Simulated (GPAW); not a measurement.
GPAW 25.7.0, DFT, PBE, plane waves, PAW datasets of gpaw-data 1.0.1: BaO, atoms displaced (from the phase in space group 225, mp-1342), 2 atoms. Basis and mesh were picked for this test and aren't claimed converged.

```
Property                                                               Value
-------------------------------------------  -------------------------------
cell                                         3.95, 3.95, 3.95 Å; 60, 60, 60°
distance to the nearest atom                                  2.73 to 2.73 Å
task                                                                     scf
mode.name                                                                 pw
mode.ecut                                                             500 eV
xc                                                                       PBE
k mesh                                                                 4×4×4
kpts.gamma                                                              true
occupations.name                                                 fermi-dirac
occupations.width                                                   0.001 eV
convergence.density (electrons an electron)                            1e-05
maxiter                                                                  150
parallel.kpt                                                               2
parallel.band                                                              1
parallel.domain                                                            1
parallel.sl_auto                                                       false
parallel.augment_grids                                                  true
eigensolver.name                                               dav (default)
eigensolver.niter                                                2 (default)
mixer.method                                              separate (default)
convergence.eigenstates (eV² an electron)                    4e-08 (default)
convergence.energy (eV an electron)                         0.0005 (default)
k-points after symmetry                                                   36
bands                                                                      9
electrons                                                                 16
plane waves                                                             1124
coarse grid                                                         21*21*21
symmetry operations                                                        1
```

One run each.

All on 2 ranks. Base settings, kept where nothing else is said: mixer.beta = 0.05 (default), mixer.nmaxold = 5 (default), mixer.weight = 50 (default), mixer.backend = pulay (default). The settings tried:
- mixer.nmaxold = 16, mixer.weight = 100
- mixer.beta = 0.1, mixer.nmaxold = 3, mixer.weight = 1
- mixer.beta = 0.6, mixer.nmaxold = 8, mixer.weight = 1
- mixer.beta = 0.2
- mixer.beta = 0.02, mixer.weight = 100
- mixer.backend = broyden
- the base settings
- mixer.beta = 0.4, mixer.nmaxold = 8, mixer.weight = 1
- mixer.beta = 0.3, mixer.nmaxold = 3, mixer.weight = 1
- mixer.beta = 0.2, mixer.nmaxold = 8, mixer.weight = 10
- mixer.beta = 0.1
- mixer.beta = 0.1, mixer.nmaxold = 1

Question: Predict which of these converge in the fewest SCF iterations.

Answer: Fewest SCF iterations, with those close behind: mixer.beta = 0.2 (19); mixer.beta = 0.3, mixer.nmaxold = 3, mixer.weight = 1 (20); mixer.beta = 0.6, mixer.nmaxold = 8, mixer.weight = 1 (21); mixer.beta = 0.1 (22). Most among those that reach the base run's result: mixer.beta = 0.1, mixer.nmaxold = 1 (92). All converged.

```csv
setting,SCF iterations,end
mixer.beta = 0.2,19,converged
"mixer.beta = 0.3, mixer.nmaxold = 3, mixer.weight = 1",20,converged
"mixer.beta = 0.6, mixer.nmaxold = 8, mixer.weight = 1",21,converged
mixer.beta = 0.1,22,converged
"mixer.beta = 0.2, mixer.nmaxold = 8, mixer.weight = 10",23,converged
"mixer.beta = 0.4, mixer.nmaxold = 8, mixer.weight = 1",23,converged
the base settings,26,converged
"mixer.beta = 0.1, mixer.nmaxold = 3, mixer.weight = 1",32,converged
"mixer.nmaxold = 16, mixer.weight = 100",36,converged
"mixer.beta = 0.02, mixer.weight = 100",40,converged
mixer.backend = broyden,45,converged
"mixer.beta = 0.1, mixer.nmaxold = 1",92,converged
```
